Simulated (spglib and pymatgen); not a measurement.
Space group Ccce, origin choice 1 (No. 68); a = 8.3134 Å, b = 27.9898 Å, c = 8.2840 Å, α = β = γ = 90.00°

```
atom  site  symmetry       x       y       z
----  ----  --------  ------  ------  ------
K       8f       .2.  0.0000  0.1047  0.0000
K       8f       .2.  0.0000  0.2330  0.0000
Sn      8f       .2.  0.0000  0.3736  0.0000
Sn      4b       222  0.5000  0.5000  0.5000
Se     16i         1  0.1620  0.5608  0.1620
Se     16i         1  0.3193  0.1731  0.1804
```

Question: Which reflections appear in the electron diffraction pattern down [100]?

Answer: one of each Friedel pair, out to 0.49 1/Å (kinematic intensities, thin crystal, no double diffraction; above 0.5 % of the strongest):

| hkl | g (1/Å) | d (Å) | I (%) |
|---|---|---|---|
| 040 | 0.143 | 6.997 | 17 |
| 002 | 0.241 | 4.142 | 18 |
| 080 | 0.286 | 3.499 | 1.4 |
| 062 | 0.323 | 3.097 | 5.7 |
| 0 6 -2 | 0.323 | 3.097 | 5.7 |
| 0 10 0 | 0.357 | 2.799 | 3.4 |
| 082 | 0.374 | 2.673 | 100 |
| 0 8 -2 | 0.374 | 2.673 | 100 |
| 0 12 0 | 0.429 | 2.332 | 3.6 |
| 0 10 2 | 0.431 | 2.319 | 11 |
| 0 10 -2 | 0.431 | 2.319 | 11 |
| 004 | 0.483 | 2.071 | 12 |
| 024 | 0.488 | 2.049 | 0.8 |
| 0 2 -4 | 0.488 | 2.049 | 0.8 |
| 0 12 2 | 0.492 | 2.032 | 6.3 |
| 0 12 -2 | 0.492 | 2.032 | 6.3 |

Coordinates from mp-4971 of the Materials Project (computed, not measured). Worked out with spglib and pymatgen to 0.01 Å.
